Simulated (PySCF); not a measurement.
Gas-phase reaction: 2 B(CH3)3 + 4 B ⇌ 6 BH2 + C6H6

Computed with PySCF and rigid-rotor harmonic-oscillator thermochemistry at 1 bar. † marks an energy on the PBE0/def2-TZVP geometry and frequencies; other levels use their own. MP2 freezes the core. Open shells (unrestricted): B (multiplicity 2), BH2 (multiplicity 2); the rest are closed-shell singlets. Spin-orbit splitting is ignored; it lowers the true energy and changes the entropy of B. MP2 isn't extrapolated to the basis-set limit.

MP2/def2-SVP† gives ΔH°(298 K) = -141 kJ.

### Question
What do PBE0/def2-TZVP, HF/def2-TZVP†, LDA/def2-TZVP† give?

### Answer
PBE0/def2-TZVP: -116 kJ; HF/def2-TZVP†: -150 kJ; LDA/def2-TZVP†: -88 kJ. For scale, ΔH°(298 K) is -141 kJ at this level, -28 kJ at ωB97M-V/def2-TZVP†, and runs from -164 to -28 kJ over the 17 levels computed.
